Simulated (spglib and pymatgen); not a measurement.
Space group Immm (No. 71); a = 4.450 Å, b = 5.894 Å, c = 8.538 Å, α = 90.00°, β = 90.00°, γ = 90.00°

| atom | site | symmetry | x | y | z |
|---|---|---|---|---|---|
| Ca | 4j | mm2 | 0.0000 | 0.5000 | 0.2010 |
| Cd | 2a | mmm | 0.0000 | 0.0000 | 0.0000 |
| Pt | 4h | m2m | 0.0000 | 0.2249 | 0.5000 |

In the conventional cell, repeated periodically, the Ca atom at (0.0000, 0.5000, 0.2010) of the first cell is removed; no atom relaxes.

Question: Give the symmetry of the changed crystal and its independent sites.

Answer: Orthorhombic, point group mm2 (order 4, from 8), Pearson symbol oP9. Geometry alone; nothing is said of energy. Sites in one of the equivalent settings:

Space group Pmm2 (No. 25); a = 4.450 Å, b = 5.894 Å, c = 8.538 Å, α = 90.00°, β = 90.00°, γ = 90.00°

```csv
atom,site,symmetry,x,y,z
Ca,1b,mm2,0.0000,0.5000,0.7990
Cd,1a,mm2,0.0000,0.0000,0.0000
Pt,2h,m..,0.5000,0.2751,0.0000
Ca,1c,mm2,0.5000,0.0000,0.2990
Ca,1c,mm2,0.5000,0.0000,0.7010
Cd,1d,mm2,0.5000,0.5000,0.5000
Pt,2g,m..,0.0000,0.2249,0.5000
```

Coordinates from mp-1069824 of the Materials Project (computed, not measured). By spglib and pymatgen, symprec 0.01 Å.
